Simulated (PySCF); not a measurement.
Gas-phase reaction: 2 SiF(OH)3 → H2SiO + SiOF2 + 2 H2 + 2 O2

Computed with PySCF and rigid-rotor harmonic-oscillator thermochemistry at 1 bar. † marks an energy on the PBE0/def2-TZVP geometry and frequencies. MP2 freezes the core. Open shells (unrestricted): O2 (multiplicity 3); the rest are closed-shell singlets. B3LYP is the form with VWN-RPA correlation. No R ln 2 is added for the mirror-image form of SiF(OH)3. SiF(OH)3, H2SiO, SiOF2: computed as isolated molecules; such fragments, hydroxides, amides, oligomers or adducts are transient or little studied in the gas. MP2 isn't extrapolated to the basis-set limit; its ΔH°(298 K) is 1692.1 kJ in def2-SVP and 1834.0 kJ in def2-TZVPP. The harmonic model lacks anharmonicity and excited electronic states, which grow with temperature; levels with a mode under 35 cm⁻¹ are left out. Internal rotation in SiF(OH)3 is treated as a harmonic vibration of one conformer, which makes the entropy rough.

```json
[
 {"level": "B3LYP/def2-TZVP†", "ΔE electronic, kJ": "1749", "ΔH°(298 K), kJ": "1671", "ΔS°(298 K), J/K": "528", "ΔG°(600 K), kJ": "1355"},
 {"level": "HF/def2-TZVP†", "ΔE electronic, kJ": "1792", "ΔH°(298 K), kJ": "1714", "ΔS°(298 K), J/K": "528", "ΔG°(600 K), kJ": "1398"},
 {"level": "MP2/def2-SVP†", "ΔE electronic, kJ": "1770", "ΔH°(298 K), kJ": "1692", "ΔS°(298 K), J/K": "528", "ΔG°(600 K), kJ": "1376"},
 {"level": "PBE0/def2-SVP†", "ΔE electronic, kJ": "1763", "ΔH°(298 K), kJ": "1685", "ΔS°(298 K), J/K": "528", "ΔG°(600 K), kJ": "1369"},
 {"level": "LDA/def2-TZVP†", "ΔE electronic, kJ": "1940", "ΔH°(298 K), kJ": "1861", "ΔS°(298 K), J/K": "528", "ΔG°(600 K), kJ": "1545"},
 {"level": "ωB97M-V/def2-TZVP†", "ΔE electronic, kJ": "1855", "ΔH°(298 K), kJ": "1776", "ΔS°(298 K), J/K": "528", "ΔG°(600 K), kJ": "1460"},
 {"level": "ωB97X-V/def2-TZVP†", "ΔE electronic, kJ": "1813", "ΔH°(298 K), kJ": "1735", "ΔS°(298 K), J/K": "528", "ΔG°(600 K), kJ": "1419"}
]
```
ΔH° is lowest at B3LYP/def2-TZVP† and highest at LDA/def2-TZVP†. No reference value is set beside these.
